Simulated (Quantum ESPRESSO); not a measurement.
Electric field gradients in K3ScCl6

```
CELL_PARAMETERS angstrom
      0.00000     5.46246     5.46246
      5.46246     0.00000     5.46246
      5.46246     5.46246     0.00000
ATOMIC_POSITIONS crystal
  K  0.75000 0.75000 0.75000
  K  0.25000 0.25000 0.25000
  K  0.50000 0.50000 0.50000
  Sc 0.00000 0.00000 0.00000
  Cl 0.77183 0.22817 0.22817
  Cl 0.22817 0.77183 0.77183
  Cl 0.22817 0.77183 0.22817
  Cl 0.77183 0.22817 0.77183
  Cl 0.22817 0.22817 0.77183
  Cl 0.77183 0.77183 0.22817
```
The cell comes from the Materials Project (a computed structure). It is K3ScCl6 in Fm-3m; whether this form has been observed was not checked. Stability against distortions was not tested. The run has no spin polarisation.

Computed: field gradients by the PAW reconstruction of the field gradient on a scalar-relativistic PBE ground state (a modified build of Quantum ESPRESSO, JTH datasets), 25 Ha, k-mesh 4×4×4 through Γ.

| site | site symmetry | Vzz (10²¹ V/m²) | η_Q | ∣C_Q∣ (MHz) |
|---|---|---|---|---|
| K1 (atoms 1, 2) | -43m | 0 | – | 0 (³⁹K) |
| K2 (atom 3) | m-3m | 0 | – | 0 (³⁹K) |
| Sc (atom 4) | m-3m | 0 | – | 0 (⁴⁵Sc) |
| Cl (atoms 5, 6, 7, 8, 9, 10) | 4mm | 4.49 | 0.00 | 8.88 (³⁵Cl) |

Quadrupole moments taken as inputs (sizes, barn, from the tables of PySCF and pymatgen): ³⁹K 0.0585, ⁴⁵Sc 0.22, ³⁵Cl 0.0817.

Convention: |Vzz| is the largest principal value, η_Q = (Vxx − Vyy)/Vzz, |C_Q| = |eQVzz/h|. Cores are frozen. Against all-electron runs on small test molecules, this scheme's |Vzz| missed by −3 to −9 % on Cl. Static lattice: thermal averaging is not included.
